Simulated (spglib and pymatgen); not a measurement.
Ti3(BiO3)4: one structure

```cif
data_Bi16O48Ti12
_chemical_formula_sum 'Ti12 Bi16 O48'
_space_group_name_H-M_alt 'Cc'
_space_group_IT_number 9
_space_group_name_Hall 'C -2yc'
_cell_length_a 33.14081
_cell_length_b 5.38692
_cell_length_c 5.43967
_cell_angle_alpha 90.000
_cell_angle_beta 90.031
_cell_angle_gamma 90.000
loop_
_atom_site_label
_atom_site_type_symbol
_atom_site_symmetry_multiplicity
_atom_site_Wyckoff_symbol
_atom_site_fract_x
_atom_site_fract_y
_atom_site_fract_z
_atom_site_occupancy
Ti1 Ti 4 a 0.25180 0.74650 0.47710 1
Ti2 Ti 4 a 0.37820 0.74740 0.46990 1
Ti3 Ti 4 a 0.12090 0.74800 0.47540 1
Bi1 Bi 4 a 0.45980 0.24100 0.54040 1
Bi2 Bi 4 a 0.03680 0.74930 0.03300 1
Bi3 Bi 4 a 0.18320 0.24510 0.52260 1
Bi4 Bi 4 a 0.31620 0.24760 0.51630 1
O1 O 4 a 0.26190 0.03350 0.23080 1
O2 O 4 a 0.06840 0.70890 0.47220 1
O3 O 4 a 0.37550 0.55360 0.15190 1
O4 O 4 a 0.31050 0.67440 0.42990 1
O5 O 4 a 0.49940 0.00170 0.26310 1
O6 O 4 a 0.19400 0.18390 0.93430 1
O7 O 4 a 0.36090 0.03190 0.23180 1
O8 O 4 a 0.43120 0.19400 0.96180 1
O9 O 4 a 0.13910 0.48230 0.23050 1
O10 O 4 a 0.24430 0.54470 0.15660 1
O11 O 4 a 0.12820 0.03630 0.67710 1
O12 O 4 a 0.49910 0.50200 0.26750 1
```

Question: Compute the powder pattern for Cu Kα radiation (λ = 1.54184 Å).

Answer: Simulated powder pattern, Cu Kα, λ = 1.54184 Å (kinematic, ideal powder, no thermal factors, no anomalous dispersion; the 30 strongest lines at most, above 1 %, up to 2θ = 90°):

```csv
2θ (°),I/Imax (%),hkl
10.68,13,(400)
16.05,29,(600)
21.45,16,(800)
23.40,51,(-1 1 1)+(111)
26.90,6.7,(511)+(10 0 0)
30.02,100,(-7 1 1)
30.03,100,(711)
32.93,39,(002)
33.26,38,(020)
38.01,24,(14 0 0)+(11 1 1)
39.63,9.1,(-8 0 2)
39.65,8.6,(802)
39.92,19,(820)
47.51,47,(022)+(-15 1 1)
47.53,8.1,(15 1 1)
51.14,10,(-14 0 2)
51.17,11,(14 0 2)
51.39,22,(14 2 0)
53.39,9.2,(-1 1 3)+(113)
57.00,16,(-7 1 3)
57.02,16,(713)
57.44,18,(-7 3 1)
57.45,18,(731)
62.38,9.4,(-14 2 2)
62.41,9.9,(14 2 2)
63.78,8.3,(-21 1 1)
63.80,8.3,(21 1 1)
77.47,6.4,(-7 3 3)
77.49,6.5,(733)
79.40,6.4,(042)
```

Structure: Materials Project mp-558277, relaxed with DFT. Analysis: spglib and pymatgen, 0.01 Å.
